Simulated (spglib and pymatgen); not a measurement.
# Al12Tc in Im-3

Space group Im-3 (No. 204); a = b = c = 7.4689 Å, α = β = γ = 90.00°

```
atom  site  symmetry       x       y       z
----  ----  --------  ------  ------  ------
Al     24g       m..  0.0000  0.1870  0.3081
Tc      2a      m-3.  0.0000  0.0000  0.0000
```

The cell is strained by +2 % along [100]; perpendicular directions and fractional coordinates are kept.

Q: Give the symmetry of the changed crystal and its independent sites.

A: Orthorhombic, point group mmm (order 8, from 24), Pearson symbol oI26. (No energy is implied.) Sites in one of the equivalent settings:

Space group Immm (No. 71); a = b = 7.469 Å, c = 7.618 Å, α = β = γ = 90.00°

```tsv
atom	site	symmetry	x	y	z
Al	8l	m..	0.0000	0.3081	0.1870
Al	8n	..m	0.3081	0.1870	0.0000
Al	8m	.m.	0.1870	0.0000	0.3081
Tc	2a	mmm	0.0000	0.0000	0.0000
```

Structure: Materials Project mp-16719, relaxed with DFT. Worked out with spglib and pymatgen to 0.01 Å.
